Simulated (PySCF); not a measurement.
Gas-phase reaction: 5 CF = C2F5 + 3 C

Energies from PySCF, thermal terms from the rigid-rotor harmonic-oscillator model, ideal gas at 1 bar. † marks an energy on the PBE0/def2-TZVP geometry and frequencies; other levels use their own. MP2 freezes the core. Open shells (unrestricted): CF (multiplicity 2), C2F5 (multiplicity 2), C (multiplicity 3). Spin-orbit splitting is ignored; it lowers the true energy and changes the entropy of CF, C. C2F5: computed as isolated molecules; such fragments, hydroxides, amides, oligomers or adducts are transient or little studied in the gas. MP2 isn't extrapolated to the basis-set limit.

| level | ΔH°(298 K), kJ |
|---|---|
| BLYP/def2-TZVP† | ? |
| MP2/def2-TZVPP† | -29 |
| PBE/def2-SVP | 54 |
| PBE/def2-TZVP† | 93 |
| LDA/def2-TZVP† | ? |

Problem. Some entries are withheld; supply them.

Solution. 
- BLYP/def2-TZVP†, ΔH°(298 K), kJ: 139
- LDA/def2-TZVP†, ΔH°(298 K), kJ: 19
